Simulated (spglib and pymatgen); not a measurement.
# ZrSn2 in Fddd

Space group Fddd, origin choice 1 (No. 70); a = 5.705 Å, b = 9.662 Å, c = 9.942 Å, α = 90.00°, β = 90.00°, γ = 90.00°

| atom | site | symmetry | x | y | z |
|---|---|---|---|---|---|
| Zr | 8b | 222 | 0.5000 | 0.5000 | 0.5000 |
| Sn | 16f | .2. | 0.0000 | 0.1692 | 0.0000 |

**Question.** What layers does a cut along (011) meet, and what is the surface unit cell?

**Answer.** Surface mesh 5.705 Å × 6.932 Å, angle 90.0°, area 39.55 Å². The stacking repeats (up to a lateral shift) every 3.464 Å. Layers (atoms within 0.1 Å grouped), per mesh:

```
layer  height (Å)  atoms  gap to next (Å)
-----  ----------  -----  ---------------
1            0.00    Sn2             1.12
2            1.12    Sn2             1.17
3            2.29    Zr2             1.17
```

The structure is the DFT-relaxed one (GGA, GGA+U or r2SCAN) of Materials Project entry mp-755328. Worked out with spglib and pymatgen to 0.01 Å.
